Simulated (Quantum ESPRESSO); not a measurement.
Quantum ESPRESSO run on GaAs (R3m, 2 atoms in the cell): self-consistent single point

Method: PBEsol, PseudoDojo standard norm-conserving (PBESOL) pseudopotentials (plane waves; Quantum ESPRESSO).

This input was run:

```fortran
&CONTROL
   calculation = 'scf'
   prefix = 'GaAs'
   outdir = './work'
   pseudo_dir = './'
   tprnfor = .true.
   tstress = .true.
/
&SYSTEM
   ibrav = 5
   celldm(1) = 7.587494317
   celldm(4) = 0.50000000000
   nat = 2
   ntyp = 2
   ecutwfc = 85
   occupations = 'smearing'
   smearing = 'fd'
   degauss = 0.00147
/
&ELECTRONS
   conv_thr = 1.0d-10
   mixing_beta = 0.7
/
ATOMIC_SPECIES
Ga    69.7230  Ga.upf
As    74.9216  As.upf
ATOMIC_POSITIONS {angstrom}
Ga    0.000000000    0.000000000    0.050001229
As    0.000000000    0.000000000    2.458754374
K_POINTS {automatic}
5 5 5  0 0 0
```

Log, with long lists cut:

```
     G-vector sticks info
     --------------------
     sticks:   dense  smooth     PW     G-vecs:    dense   smooth      PW
     Sum        1345    1345    397                32647    32647    5161

     bravais-lattice index     =            5
     lattice parameter (alat)  =       7.5875  a.u.
     unit-cell volume          =     308.8731 (a.u.)^3
     number of atoms/cell      =            2
     number of atomic types    =            2
     number of electrons       =        28.00
     number of Kohn-Sham states=           18
     kinetic-energy cutoff     =      85.0000  Ry
     charge density cutoff     =     340.0000  Ry
     scf convergence threshold =      1.0E-10
     mixing beta               =       0.7000
     number of iterations used =            8  plain     mixing
     Exchange-correlation= PBESOL
                           (   1   4  10   8   0   0   0)

     crystal axes: (cart. coord. in units of alat)
               a(1) = (   0.500000  -0.288675   0.816497 )
               a(2) = (   0.000000   0.577350   0.816497 )
               a(3) = (  -0.500000  -0.288675   0.816497 )

     reciprocal axes: (cart. coord. in units 2 pi/alat)
               b(1) = (  1.000000 -0.577350  0.408248 )
               b(2) = (  0.000000  1.154701  0.408248 )
               b(3) = ( -1.000000 -0.577350  0.408248 )

     ./Ga.upf
     Pseudo is Norm-conserving + core correction, Zval = 13.0
     Using radial grid of 1902 points,  6 beta functions with:

     ./As.upf
     Pseudo is Norm-conserving + core correction, Zval = 15.0
     Using radial grid of 1342 points,  6 beta functions with:

     atomic species   valence    mass     pseudopotential
     Ga               13.00    69.72300     Ga( 1.00)
     As               15.00    74.92160     As( 1.00)

      6 Sym. Ops. (no inversion) found

   Cartesian axes

     site n.     atom                  positions (alat units)
         1        Ga     tau(   1) = (   0.0000000   0.0000000   0.0124532  )
         2        As     tau(   2) = (   0.0000000   0.0000000   0.6123724  )

     number of k points=    19  Fermi-Dirac smearing, width (Ry)=  0.0015
                       cart. coord. in units 2pi/alat
        k(    1) = (   0.0000000   0.0000000   0.0000000), wk =   0.0160000
        k(    2) = (  -0.2000000  -0.1154701   0.0816497), wk =   0.0960000
        k(    3) = (  -0.4000000  -0.2309401   0.1632993), wk =   0.0960000
   [... 16 lines left out ...]

     Dense  grid:    32647 G-vectors     FFT dimensions: (  45,  45,  45)

     Initial potential from superposition of free atoms

     starting charge      27.9973, renormalised to      28.0000

     Self-consistent Calculation

     iteration #  1     ecut=    85.00 Ry     beta= 0.70
     Davidson diagonalization with overlap
     ethr =  1.00E-02,  avg # of iterations =  3.9

     Threshold (ethr) on eigenvalues was too large:
     Diagonalizing with lowered threshold

     Davidson diagonalization with overlap
     ethr =  1.66E-04,  avg # of iterations =  4.2

     total energy              =    -364.59943224 Ry
     estimated scf accuracy    <       0.04760109 Ry

     iteration #  2     ecut=    85.00 Ry     beta= 0.70
     Davidson diagonalization with overlap
     ethr =  1.70E-04,  avg # of iterations =  2.0

     total energy              =    -364.60722534 Ry
     estimated scf accuracy    <       0.00837580 Ry

     iteration #  3     ecut=    85.00 Ry     beta= 0.70
     Davidson diagonalization with overlap
     ethr =  2.99E-05,  avg # of iterations =  2.2

     total energy              =    -364.60917391 Ry
     estimated scf accuracy    <       0.00047310 Ry

   [... 4 blocks of this kind left out ...]

     iteration #  8     ecut=    85.00 Ry     beta= 0.70
     Davidson diagonalization with overlap
     ethr =  1.64E-11,  avg # of iterations =  2.2

     total energy              =    -364.60924514 Ry
     estimated scf accuracy    <          2.3E-10 Ry

     iteration #  9     ecut=    85.00 Ry     beta= 0.70
     Davidson diagonalization with overlap
     ethr =  8.26E-13,  avg # of iterations =  2.4

     End of self-consistent calculation

          k = 0.0000 0.0000 0.0000 (  4015 PWs)   bands (ev):

   -26.6884 -26.6791 -26.6791 -26.6674 -26.6674  -6.3237  -6.3033  -6.3033
    -6.2339  -6.2339  -4.1578   8.3232   8.5912   8.5912   8.8425  12.1328
    12.1328  12.3204

          k =-0.2000-0.1155 0.0816 (  4065 PWs)   bands (ev):

   -26.6882 -26.6791 -26.6789 -26.6674 -26.6671  -6.3391  -6.3081  -6.2972
    -6.2344  -6.2329  -3.7132   5.2288   7.8751   8.1063   9.9396  12.7562
    12.9963  13.5546

   [... 17 blocks of this kind left out ...]

     the Fermi energy is     8.7238 ev

!    total energy              =    -364.60924514 Ry
     estimated scf accuracy    <          2.4E-11 Ry
     smearing contrib. (-TS)   =      -0.00000090 Ry
     internal energy E=F+TS    =    -364.60924424 Ry

     The total energy is F=E-TS. E is the sum of the following terms:
     one-electron contribution =    -193.85484433 Ry
     hartree contribution      =     115.17415096 Ry
     xc contribution           =     -88.45839084 Ry
     ewald contribution        =    -197.47016003 Ry

     convergence has been achieved in   9 iterations

     Forces acting on atoms (cartesian axes, Ry/au):

     atom    1 type  1   force =     0.00000000    0.00000000   -0.01905559
     atom    2 type  2   force =     0.00000000    0.00000000    0.01905559

     Total force =     0.026949     Total SCF correction =     0.000013

          total   stress  (Ry/bohr**3)                   (kbar)     P=       -5.24
  -0.00008552  -0.00000000   0.00000000          -12.58       -0.00        0.00
   0.00000000  -0.00008552  -0.00000000            0.00      -12.58       -0.00
  -0.00000000  -0.00000000   0.00006419           -0.00       -0.00        9.44

   JOB DONE.
```

The run converged in 9 iterations.

The starting cell has typed, rounded lattice constants, without a prior relaxation at this level. Its lattice was rescaled by up to half a per cent. One atom was moved a little off its site on purpose.
